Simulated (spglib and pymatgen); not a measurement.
Rb2TlInCl6: a form to analyse

The cell below is in an arbitrary setting: basis, origin, orientation and order of atoms are not standard.

```
Rb2TlInCl6
1.0
    5.19747    -2.73882     5.28698
   -6.09794    -1.33234   -18.32600
   -2.18690     7.59300     0.17566
Cl In Rb Tl
6 1 2 1
Direct
  0.34045   0.26360   0.46941
  0.42837   0.80756   0.46941
  0.34045   0.26360   0.92545
  0.97233   0.80756   0.01337
  0.42837   0.80756   0.01337
  0.79649   0.26360   0.92545
  0.88441   0.03558   0.46941
  0.88441   0.78558   0.46941
  0.88441   0.28558   0.46941
  0.88441   0.53558   0.46941
```

### Question
Reduce this cell to its standard setting and name the space group.

### Answer
Cubic, point group m-3m, Pearson symbol cF40; the primitive cell holds 10 atoms. Sites, in one of the equivalent choices of origin:

Space group Fm-3m (No. 225); a = b = c = 11.177 Å, α = β = γ = 90.00°

| atom | site | symmetry | x | y | z |
|---|---|---|---|---|---|
| Rb | 8c | -43m | 0.2500 | 0.2500 | 0.2500 |
| Tl | 4b | m-3m | 0.5000 | 0.5000 | 0.5000 |
| In | 4a | m-3m | 0.0000 | 0.0000 | 0.0000 |
| Cl | 24e | 4m.m | 0.0000 | 0.0000 | 0.2280 |

Structure: Materials Project mp-989550, relaxed with DFT. Worked out with spglib and pymatgen to 0.01 Å.
